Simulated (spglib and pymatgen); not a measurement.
## Sr2CrOsO6 in Fm-3m

Space group Fm-3m (No. 225); a = 7.9226 Å, b = 7.9226 Å, c = 7.9226 Å, α = 90.00°, β = 90.00°, γ = 90.00°

```json
[
 {"atom": "Sr", "site": "8c", "symmetry": "-43m", "x": "0.2500", "y": "0.2500", "z": "0.2500"},
 {"atom": "Cr", "site": "4a", "symmetry": "m-3m", "x": "0.0000", "y": "0.0000", "z": "0.0000"},
 {"atom": "Os", "site": "4b", "symmetry": "m-3m", "x": "0.5000", "y": "0.5000", "z": "0.5000"},
 {"atom": "O", "site": "24e", "symmetry": "4m.m", "x": "0.0000", "y": "0.0000", "z": "0.2513"}
]
```

**Question.** Describe the stacking of atomic layers parallel to (211) and the surface mesh of an ideal cut.

**Answer.** Surface mesh 5.602 Å × 13.722 Å, angle 90.0°, area 76.87 Å². The stacking repeats (up to a lateral shift) every 1.617 Å. Layers (atoms within 0.1 Å grouped), per mesh:

```json
[
 {"layer": "1", "height (Å)": "0.00", "atoms": "O4", "gap to next (Å)": "0.81"},
 {"layer": "2", "height (Å)": "0.81", "atoms": "O2 Sr2 Os Cr", "gap to next (Å)": "0.81"}
]
```

Coordinates from mp-1205582 of the Materials Project (computed, not measured). By spglib and pymatgen, symprec 0.01 Å.
